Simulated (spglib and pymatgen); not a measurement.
## NaLa(CO3)2 structure problem

```cif
data_C4La2Na2O12
_chemical_formula_sum 'Na2 La2 C4 O12'
_space_group_name_H-M_alt 'Pmc21'
_space_group_IT_number 26
_space_group_name_Hall 'P 2c -2'
_cell_length_a 5.21558
_cell_length_b 6.50423
_cell_length_c 7.28393
_cell_angle_alpha 90.000
_cell_angle_beta 90.000
_cell_angle_gamma 90.000
loop_
_atom_site_label
_atom_site_type_symbol
_atom_site_symmetry_multiplicity
_atom_site_Wyckoff_symbol
_atom_site_fract_x
_atom_site_fract_y
_atom_site_fract_z
_atom_site_occupancy
Na1 Na 2 b 0.50000 0.01730 0.70260 1
La1 La 2 a 0.00000 0.36770 0.00300 1
C1 C 2 b 0.50000 0.53390 0.17400 1
C2 C 2 a 0.00000 0.08130 0.41740 1
O1 O 2 b 0.50000 0.35900 0.08890 1
O2 O 4 c 0.21180 0.01360 0.95440 1
O3 O 4 c 0.28190 0.62120 0.21080 1
O4 O 2 a 0.00000 0.26230 0.33980 1
```

Question: Compute the powder pattern for Cu Kα radiation (λ = 1.54184 Å).

Answer: Simulated powder pattern, Cu Kα, λ = 1.54184 Å (kinematic, ideal powder, no thermal factors, no anomalous dispersion; the 30 strongest lines at most, above 1 %, up to 2θ = 90°):

| 2θ (°) | d (Å) | I/Imax (%) | hkl |
|---|---|---|---|
| 13.61 | 6.504 | 50 | (010) |
| 17.00 | 5.216 | 76 | (100) |
| 18.29 | 4.852 | 86 | (011) |
| 21.84 | 4.069 | 32 | (110) |
| 24.44 | 3.642 | 33 | (002) |
| 25.07 | 3.552 | 62 | (111) |
| 28.08 | 3.178 | 18 | (012) |
| 29.92 | 2.986 | 100 | (102) |
| 30.09 | 2.970 | 63 | (021) |
| 33.01 | 2.714 | 20 | (112) |
| 34.39 | 2.608 | 26 | (200) |
| 34.76 | 2.581 | 68 | (121) |
| 37.14 | 2.420 | 13 | (210) |
| 39.22 | 2.297 | 34 | (211) |
| 39.62 | 2.275 | 29 | (013) |
| 41.66 | 2.168 | 23 | (030) |
| 42.64 | 2.120 | 16 | (202) |
| 43.40 | 2.085 | 27 | (113) |
| 44.97 | 2.016 | 44 | (212) |
| 46.34 | 1.959 | 52 | (221) |
| 46.69 | 1.946 | 22 | (023) |
| 47.08 | 1.930 | 12 | (131) |
| 50.04 | 1.823 | 27 | (123) |
| 52.13 | 1.754 | 21 | (132) |
| 53.45 | 1.714 | 13 | (213) |
| 55.27 | 1.662 | 12 | (114) |
| 59.26 | 1.559 | 13 | (223) |
| 61.84 | 1.500 | 13 | (321) |
| 72.98 | 1.296 | 11 | (323) |
| 73.38 | 1.290 | 19 | (242) |

The structure is the DFT-relaxed one (GGA, GGA+U or r2SCAN) of Materials Project entry mp-559868. Worked out with spglib and pymatgen to 0.01 Å.
